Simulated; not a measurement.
GeS$_{2}$ in P-3m1

Space group P-3m1 (No. 164); a = 3.4460 Å, b = 3.4460 Å, c = 6.9805 Å, α = 90.00°, β = 90.00°, γ = 120.00°

```
atom  site  symmetry       x       y       z
----  ----  --------  ------  ------  ------
Ge      1a      -3m.  0.0000  0.0000  0.0000
S       2d       3m.  0.3333  0.6667  0.2000
```

All S atoms are moved by 0.15 Å along [010], the rest is kept.

Question: Which space group has the crystal after this change?

Answer: Monoclinic, point group 2 (order 2, from 12), Pearson symbol mS6. Sites in one of the equivalent settings:

Space group C2 (No. 5); a = 5.969 Å, b = 3.446 Å, c = 6.980 Å, α = β = γ = 90.00°

```tsv
atom	site	symmetry	x	y	z
Ge	2a	2	0.0000	0.0000	0.0000
S	4c	1	0.1667	0.5435	0.2000
```

Cell and atoms are relaxed ones (PBE, not spin-polarised, no dispersion term). These elements were put into this structure type; it need not be a real phase. Worked out with spglib and pymatgen to 0.01 Å.
